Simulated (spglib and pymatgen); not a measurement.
An unreduced description of a crystal follows.

```
DyGa3
1.0
   -2.26042    -1.71287     5.28348
   -2.71643     3.25404    -0.10723
   -4.01137    -3.44196    -2.83204
Dy Ga
2 6
Direct
  0.58516   0.44819   0.82148
  0.08516   0.44819   0.32148
  0.08516   0.44819   0.82148
  0.33516   0.94819   0.07148
  0.58516   0.44819   0.32148
  0.33516   0.94819   0.57148
  0.83516   0.94819   0.57148
  0.83516   0.94819   0.07148
```

Find the space group, the conventional cell and the occupied Wyckoff positions.

Cubic, point group m-3m, Pearson symbol cP4, Cu3Au type structure; the primitive cell holds 4 atoms. Sites, in one of the equivalent choices of origin:

Space group Pm-3m (No. 221); a = b = c = 4.2402 Å, α = β = γ = 90.00°

```tsv
atom	site	symmetry	x	y	z
Dy	1a	m-3m	0.0000	0.0000	0.0000
Ga	3c	4/mm.m	0.0000	0.5000	0.5000
```

The structure is the DFT-relaxed one (GGA, GGA+U or r2SCAN) of Materials Project entry mp-570291. Worked out with spglib and pymatgen to 0.01 Å.
